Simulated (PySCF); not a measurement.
Gas-phase reaction: GaCl2NH2 + GaCl + HCl ⇌ 2 GaCl2 + NH3

Method: PySCF energies plus ideal-gas RRHO corrections (1 bar). † marks an energy on the PBE0/def2-TZVP geometry and frequencies. MP2 and CCSD(T) freeze the core. Open shells (unrestricted): GaCl2 (multiplicity 2); the rest are closed-shell singlets. Ga: all electrons, no relativistic terms. GaCl2NH2, GaCl2: computed as isolated molecules; such fragments, hydroxides, amides, oligomers or adducts are transient or little studied in the gas. MP2 isn't extrapolated to the basis-set limit. CCSD(T) isn't extrapolated to the basis-set limit.

ωB97X-V/def2-TZVP† gives ΔH°(298 K) = 148 kJ.

Question: What do CCSD(T)/def2-SVP†, CCSD(T)/def2-TZVPP†, MP2/def2-SVP† give?

Answer: CCSD(T)/def2-SVP†: 149 kJ; CCSD(T)/def2-TZVPP†: 150 kJ; MP2/def2-SVP†: 142 kJ. For scale, ΔH°(298 K) is 148 kJ at this level, 145 kJ at ωB97M-V/def2-TZVP†, and runs from 72 to 150 kJ over the 20 levels computed.
